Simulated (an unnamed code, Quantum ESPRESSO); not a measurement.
# Screening and band shifts of 1T-PbSe2, 1 layer, part 2 of 5

Wanted: polarisability and gap of 1T-PbSe2, 1 layer against a perpendicular field.

Quantum ESPRESSO 7.5; plane-wave DFT, PBE, GBRV ultrasoft pseudopotentials; geometry and cross-check by the unnamed code with PAW datasets.

So far: Set-up; Geometry from the unnamed code.

## (3) Self-consistent run: no field

The zero-field run is the reference. tefield and dipfield are on already, so that all runs share k-points and boundary.

Level of this step: plane-wave DFT, PBE, GBRV ultrasoft pseudopotentials (Quantum ESPRESSO 7.5).

Contents of f0.in:

```
&control
  prefix = 'f0'
  outdir = './out'
  pseudo_dir = './pseudo'
  calculation = 'scf'
  tprnfor = .true.
  tefield = .true.
  dipfield = .true.
/
&system
  ibrav = 0
  nat = 3
  ntyp = 2
  ecutwfc = 40
  ecutrho = 200
  occupations = 'smearing'
  smearing = 'fd'
  degauss = 0.004
  edir = 3
  emaxpos = 0.97
  eopreg = 0.04
  eamp = 0.0
/
&electrons
  conv_thr = 1e-09
  mixing_beta = 0.4
  electron_maxstep = 120
  mixing_mode = 'plain'
/
ATOMIC_SPECIES
  Se  78.9710  se_pbe_v1.uspp.F.UPF
  Pb  207.2000  pb_pbe_v1.uspp.F.UPF
CELL_PARAMETERS angstrom
  3.99919591067177 0.00000000000000 -0.00000000000000
  -1.99959795533588 3.46340525335259 0.00000000000000
  -0.00000000000000 0.00000000000000 19.85750205020000
ATOMIC_POSITIONS crystal
  Se  0.666666666667 0.333333333333 0.415587110334
  Pb  -0.000000000000 -0.000000000000 0.499999992388
  Se  0.333333333333 0.666666666667 0.584412897278
K_POINTS automatic
  12 12 1 0 0 0
```

On the command line:

```console
OMP_NUM_THREADS=1 mpirun -n 4 pw.x -nk 4 -in f0.in > f0.out
```

The log of the run:

```text
Program PWSCF v.7.5 starts
[citation notice left out]

     Parallel version (MPI & OpenMP), running on       4 processor cores
     Number of MPI processes:                 4
     Threads/MPI process:                     1

     MPI processes distributed on     1 nodes
[...]
Current dimensions of program PWSCF are:
     Max number of different atomic species (ntypx) = 10
     Max number of k-points (npk) =  40000
     Max angular momentum in pseudopotentials (lmaxx) =  4
     Presently no symmetry can be used with electric field

     K-points division:     npool     =       4
     Subspace diagonalization in iterative solution of the eigenvalue problem:
     a serial algorithm will be used

     G-vector sticks info
     --------------------
     sticks:   dense  smooth     PW     G-vecs:    dense   smooth      PW
     Sum         793     637    199                88405    63631   11503

     Using Slab Decomposition

     bravais-lattice index     =            0
     lattice parameter (alat)  =       7.5574  a.u.
     unit-cell volume          =    1856.0822 (a.u.)^3
     number of atoms/cell      =            3
     number of atomic types    =            2
     number of electrons       =        26.00
     number of Kohn-Sham states=           17
     kinetic-energy cutoff     =      40.0000  Ry
     charge density cutoff     =     200.0000  Ry
     scf convergence threshold =      1.0E-09
     mixing beta               =       0.4000
     number of iterations used =            8  plain     mixing
     Exchange-correlation= SLA  PW   PBE  PBE
                           (   1   4   3   4   0   0   0)

     celldm(1)=   7.557385  celldm(2)=   0.000000  celldm(3)=   0.000000
     celldm(4)=   0.000000  celldm(5)=   0.000000  celldm(6)=   0.000000

     crystal axes: (cart. coord. in units of alat)
               a(1) = (   1.000000   0.000000  -0.000000 )
               a(2) = (  -0.500000   0.866025   0.000000 )
               a(3) = (  -0.000000   0.000000   4.965374 )

     reciprocal axes: (cart. coord. in units 2 pi/alat)
               b(1) = (  1.000000  0.577350  0.000000 )
               b(2) = ( -0.000000  1.154701 -0.000000 )
               b(3) = (  0.000000  0.000000  0.201395 )

     PseudoPot. # 1 for Se read from file:
     ./pseudo/se_pbe_v1.uspp.F.UPF
     Pseudo is Ultrasoft + core correction, Zval =  6.0
     Generated by new atomic code, or converted to UPF format
     Using radial grid of  877 points,  6 beta functions with:
                l(1) =   0
                l(2) =   0
                l(3) =   1
                l(4) =   1
                l(5) =   2
                l(6) =   2
     Q(r) pseudized with  8 coefficients,  rinner =    1.300   1.300   1.300
                                                       1.300   1.300

     PseudoPot. # 2 for Pb read from file:
     ./pseudo/pb_pbe_v1.uspp.F.UPF
     Pseudo is Ultrasoft + core correction, Zval = 14.0
     Generated by new atomic code, or converted to UPF format
     Using radial grid of  899 points,  6 beta functions with:
                l(1) =   0
                l(2) =   0
                l(3) =   1
                l(4) =   1
                l(5) =   2
                l(6) =   2
     Q(r) pseudized with  6 coefficients,  rinner =    1.000   1.000   1.000
                                                       1.000   1.000

     atomic species   valence    mass     pseudopotential
     Se                6.00    78.97100     Se( 1.00)
     Pb               14.00   207.20000     Pb( 1.00)

     No symmetry found

   Cartesian axes

     site n.     atom                  positions (alat units)
         1        Se     tau(   1) = (   0.5000000   0.2886751   2.0635453  )
         2        Pb     tau(   2) = (   0.0000000   0.0000000   2.4826868  )
         3        Se     tau(   3) = (  -0.0000000   0.5773503   2.9018284  )

     number of k points=    74  Fermi-Dirac smearing, width (Ry)=  0.0040
                       cart. coord. in units 2pi/alat
        k(    1) = (   0.0000000   0.0000000   0.0000000), wk =   0.0138889
        k(    2) = (   0.0000000   0.0962250   0.0000000), wk =   0.0277778
        k(    3) = (   0.0000000   0.1924501   0.0000000), wk =   0.0277778
        k(    4) = (   0.0000000   0.2886751   0.0000000), wk =   0.0277778
        k(    5) = (   0.0000000   0.3849002   0.0000000), wk =   0.0277778
        k(    6) = (   0.0000000   0.4811252   0.0000000), wk =   0.0277778
        k(    7) = (   0.0000000  -0.5773503   0.0000000), wk =   0.0138889
        k(    8) = (   0.0833333   0.0481125   0.0000000), wk =   0.0277778
        k(    9) = (   0.0833333   0.1443376   0.0000000), wk =   0.0277778
        k(   10) = (   0.0833333   0.2405626   0.0000000), wk =   0.0277778
[...]
k(   74) = (  -0.5000000  -0.8660254   0.0000000), wk =   0.0138889

     Dense  grid:    88405 G-vectors     FFT dimensions: (  36,  36, 180)

     Smooth grid:    63631 G-vectors     FFT dimensions: (  32,  32, 160)

     Check: negative core charge=   -0.000003

     Initial potential from superposition of free atoms

     starting charge      25.9975, renormalised to      26.0000

     negative rho (up, down):  1.714E-02 0.000E+00

     Adding external electric field

     Computed dipole along edir(3) :
        Dipole                0.0000 Ry au,          0.0000 Debye
        Dipole field          0.0000 Ry au,

        Potential amp.       -0.0000 Ry
        Total length         36.0242 bohr

     Starting wfcs are   17 randomized atomic wfcs

     Self-consistent Calculation

     iteration #  1     ecut=    40.00 Ry     beta= 0.40
     Davidson diagonalization with overlap
     ethr =  1.00E-02,  avg # of iterations =  2.7

     Threshold (ethr) on eigenvalues was too large:
     Diagonalizing with lowered threshold

     Davidson diagonalization with overlap
     ethr =  3.08E-04,  avg # of iterations =  2.2

     negative rho (up, down):  1.709E-02 0.000E+00

     Adding external electric field

     Computed dipole along edir(3) :
        Dipole                0.0001 Ry au,          0.0002 Debye
        Dipole field          0.0000 Ry au,

        Potential amp.       -0.0000 Ry
        Total length         36.0242 bohr

     total energy              =    -251.34869758 Ry
     estimated scf accuracy    <       0.07380252 Ry

     iteration #  2     ecut=    40.00 Ry     beta= 0.40
[...]
negative rho (up, down):  1.756E-02 0.000E+00

[...]
Dipole               -0.0001 Ry au,         -0.0003 Debye
[...]
total energy              =    -251.36184837 Ry
     estimated scf accuracy    <       0.01262970 Ry

     iteration #  3     ecut=    40.00 Ry     beta= 0.40
[...]
negative rho (up, down):  1.787E-02 0.000E+00

[...]
Dipole                0.0008 Ry au,          0.0019 Debye
[...]
total energy              =    -251.36374261 Ry
     estimated scf accuracy    <       0.00226989 Ry

     iteration #  4     ecut=    40.00 Ry     beta= 0.40
[...]
negative rho (up, down):  1.813E-02 0.000E+00

[...]
Dipole               -0.0071 Ry au,         -0.0181 Debye
[...]
total energy              =    -251.36390070 Ry
     estimated scf accuracy    <       0.00035547 Ry

     iteration #  5     ecut=    40.00 Ry     beta= 0.40
[...]
negative rho (up, down):  1.815E-02 0.000E+00

[...]
Dipole                0.0004 Ry au,          0.0010 Debye
[...]
total energy              =    -251.36392350 Ry
     estimated scf accuracy    <       0.00028465 Ry

     iteration #  6     ecut=    40.00 Ry     beta= 0.40
[...]
negative rho (up, down):  1.816E-02 0.000E+00

[...]
Dipole                0.0000 Ry au,          0.0000 Debye
[...]
total energy              =    -251.36395020 Ry
     estimated scf accuracy    <       0.00000467 Ry

     iteration #  7     ecut=    40.00 Ry     beta= 0.40
[...]
negative rho (up, down):  1.821E-02 0.000E+00

[...]
Dipole               -0.0001 Ry au,         -0.0002 Debye
[...]
total energy              =    -251.36397175 Ry
     estimated scf accuracy    <       0.00000066 Ry

     iteration #  8     ecut=    40.00 Ry     beta= 0.40
[...]
negative rho (up, down):  1.821E-02 0.000E+00

[...]
Dipole                0.0000 Ry au,          0.0000 Debye
[...]
total energy              =    -251.36397192 Ry
     estimated scf accuracy    <       0.00000008 Ry

     iteration #  9     ecut=    40.00 Ry     beta= 0.40
[...]
negative rho (up, down):  1.822E-02 0.000E+00

[...]
Dipole                0.0000 Ry au,          0.0000 Debye
[...]
total energy              =    -251.36397197 Ry
     estimated scf accuracy    <       0.00000002 Ry

     iteration # 10     ecut=    40.00 Ry     beta= 0.40
[...]
negative rho (up, down):  1.823E-02 0.000E+00

[...]
Dipole               -0.0000 Ry au,         -0.0000 Debye
[...]
End of self-consistent calculation

          k = 0.0000 0.0000 0.0000 (  8001 PWs)   bands (ev):

   -18.6852 -18.6852 -18.6373 -18.6091 -18.6091 -15.3994 -14.1991  -8.8004
    -3.3577  -2.7649  -2.7649  -2.2925  -2.2925  -1.6674   0.6946   2.3198
     2.3198

          k = 0.0000 0.0962 0.0000 (  7941 PWs)   bands (ev):

   -18.6930 -18.6804 -18.6338 -18.6139 -18.6092 -15.3400 -14.1532  -8.8394
    -3.3350  -3.2770  -2.9159  -2.6327  -2.2783  -1.3327   1.0832   2.1077
     2.4456

          k = 0.0000 0.1925 0.0000 (  7977 PWs)   bands (ev):

   -18.7173 -18.6683 -18.6283 -18.6195 -18.6083 -15.1657 -14.0280  -8.9711
    -4.1157  -3.4202  -3.2428  -3.1072  -2.2990  -1.0984   1.4332   2.3563
     2.7342

          k = 0.0000 0.2887 0.0000 (  7957 PWs)   bands (ev):

   -18.7535 -18.6557 -18.6378 -18.6062 -18.6031 -14.8910 -13.8610  -9.2194
    -4.8976  -3.9172  -3.6002  -3.0374  -2.3682  -1.3348   1.5430   2.9364
     3.0022

          k = 0.0000 0.3849 0.0000 (  7935 PWs)   bands (ev):

   -18.7908 -18.6491 -18.6470 -18.5916 -18.5914 -14.5505 -13.7113  -9.5589
    -5.5206  -4.2383  -3.9033  -2.9248  -2.4502  -1.7575   1.6305   3.0363
     3.1394

          k = 0.0000 0.4811 0.0000 (  7908 PWs)   bands (ev):

   -18.8180 -18.6532 -18.6476 -18.5806 -18.5798 -14.2165 -13.6455  -9.8719
    -5.9273  -4.3497  -4.1025  -2.8891  -2.5124  -2.0669   1.6298   2.9590
     3.1737

[...]
the Fermi energy is    -2.1799 ev

!    total energy              =    -251.36397199 Ry
     estimated scf accuracy    <          3.2E-10 Ry
     smearing contrib. (-TS)   =      -0.00063922 Ry
     internal energy E=F+TS    =    -251.36333277 Ry

     The total energy is F=E-TS. E is the sum of the following terms:
     one-electron contribution =    -691.26722784 Ry
     hartree contribution      =     352.73185180 Ry
     xc contribution           =    -122.70756080 Ry
     ewald contribution        =     209.87960407 Ry
     electric field correction =       0.00000000 Ry

     convergence has been achieved in  10 iterations

     negative rho (up, down):  1.823E-02 0.000E+00

     Forces acting on atoms (cartesian axes, Ry/au):

     atom    1 type  1   force =     0.00000103    0.00000198    0.00032157
     atom    2 type  2   force =    -0.00000209   -0.00000406   -0.00001381
     atom    3 type  1   force =     0.00000106    0.00000209   -0.00030777

     Total force =     0.000445     Total SCF correction =     0.000027

[...]
=------------------------------------------------------------------------------=
   JOB DONE.
=------------------------------------------------------------------------------=
[key lines of the parts left out:]
Dipole field         -0.0000 Ry au,
```

This step gave:

* free energy: -3419.9811 eV
* energy at zero smearing: -3419.9767 eV
* Fermi energy: -2.180 eV
* dipole along the normal: 0 e·Å
* valence top, on the run's zero: -2.278 eV
* conduction bottom, on the run's zero: -2.160 eV
* gap by band count: 0.1187 eV

The run needed 10 iterations to bring the estimated error under 1e-09 Ry; the largest force on any atom, held or free, is 0.01 eV/Å.

## (4) Potential by pp.x

plot_num = 11 writes the bare and Hartree potential. It leaves out exchange and correlation, which fade slowly, so it flattens close to the surface.

Contents of f0.pot.in:

```
&inputpp
  prefix = 'f0'
  outdir = './out'
  filplot = 'f0.pot.dat'
  plot_num = 11
/
```

On the command line:

```console
OMP_NUM_THREADS=1 mpirun -n 4 pp.x -in f0.pot.in > f0.pot.out
```

This step gave:

- slope of the potential above: 2.87e-5 eV/Å
- upper vacuum line continued to the top atoms, over the valence top: 6.028 eV
- slope of the potential below: -2.19e-5 eV/Å
- lower vacuum line continued to the bottom atoms, over the valence top: 6.028 eV
- vacuum level at the upper face over the valence top of the mesh: 6.028 eV
- vacuum level at the lower face over the valence top of the mesh: 6.028 eV

The vacuum is flat to 0.1 meV/Å, so its level is well defined. Inside the slab the curve depends on the local part of the pseudopotentials; only the vacuum level has a meaning of its own.

(Continued in part 3 of 5.)

[Logs are printed without paths, hosts, clocks, repeated set-up lines and the standing remarks that a program may print on its own settings, such as how far it seeks lower states.]

[Hosts, paths, dates, database ids (printed as entryN), source tags and the programs' standing remarks are cut or masked in the printed files.]

[Maps of the electrostatic potential energy from the unnamed code leave out the sawtooth potential of an applied field or a dipole correction, so their vacuum need not be flat; planar profiles and work functions include it.]
